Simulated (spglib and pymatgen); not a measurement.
Simulated powder pattern, Co Kα, λ = 1.79026 Å (kinematic, ideal powder, no thermal factors, no anomalous dispersion; the 14 strongest lines at most, above 1 %, up to 2θ = 90°):

```json
[
 {"2θ (°)": "23.77", "I/Imax (%)": "16"},
 {"2θ (°)": "27.44", "I/Imax (%)": "6.4"},
 {"2θ (°)": "41.80", "I/Imax (%)": "48"},
 {"2θ (°)": "48.24", "I/Imax (%)": "16"},
 {"2θ (°)": "48.65", "I/Imax (%)": "39"},
 {"2θ (°)": "50.60", "I/Imax (%)": "65"},
 {"2θ (°)": "56.15", "I/Imax (%)": "20"},
 {"2θ (°)": "56.64", "I/Imax (%)": "100"},
 {"2θ (°)": "60.24", "I/Imax (%)": "8.2"},
 {"2θ (°)": "61.82", "I/Imax (%)": "27"},
 {"2θ (°)": "65.70", "I/Imax (%)": "6.4"},
 {"2θ (°)": "76.31", "I/Imax (%)": "8.7"},
 {"2θ (°)": "80.96", "I/Imax (%)": "7.1"},
 {"2θ (°)": "82.77", "I/Imax (%)": "16"}
]
```

**Question.** Which structure gives this pattern?
A) Mg2CoH5, P4/nmm, origin choice 1 (No. 129), a = b = 4.4112 Å, c = 6.5328 Å, α = β = γ = 90.00°
B) Mg(CoGe)6, P6/mmm (No. 191), a = b = 5.0189 Å, c = 7.6083 Å, α = β = 90.00°, γ = 120.00°
C) MgCoF6, R-3, hexagonal axes (No. 148), a = b = 5.0184 Å, c = 13.2941 Å, α = β = 90.00°, γ = 120.00°
D) MgCo3C, Pm-3m (No. 221), a = b = c = 3.7624 Å, α = β = γ = 90.00°

**Answer.** B, Mg(CoGe)6, P6/mmm (No. 191), a = b = 5.0189 Å, c = 7.6083 Å, α = β = 90.00°, γ = 120.00°

Other candidates: Mg2CoH5, DFT-relaxed, Materials Project mp-642660; MgCoF6, DFT-relaxed, Materials Project mp-1443950; MgCo3C, DFT-relaxed, Materials Project mp-20424.

Coordinates from mp-12398 of the Materials Project (computed, not measured). Worked out with spglib and pymatgen to 0.01 Å.
